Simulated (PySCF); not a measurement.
Computed shifts of a molecule C2H5BF2O, B3LYP/pcSseg-1 in PySCF, GIAO, gas phase, equivalent atoms averaged, in ppm (number of nuclei): ¹³C: 66.2 (1), 63.6 (1). ¹⁹F: -75.3 (1), -88.2 (1). ¹H: 3.57 (3), 3.40 (2). References: ¹³C against TMS (σ = 181.3 ppm); ¹⁷O against H2O (σ = 333.8 ppm); ¹¹B against BF3 (σ = 86.3 ppm); ¹⁹F against CFCl3 (σ = 161.7 ppm); ¹H against TMS (σ = 31.68 ppm), references at their B3LYP-D3(BJ)/def2-TZVP geometries, non-relativistic. The structure is a stationary point at r2SCAN-D4/def2-SVP. Other conformers were not sampled.

Pick the molecule that these values belong to.
A. CCOB(F)F
B. CB(O)C(F)F
C. COCB(F)F
D. OB(CF)CF

C, COCB(F)F
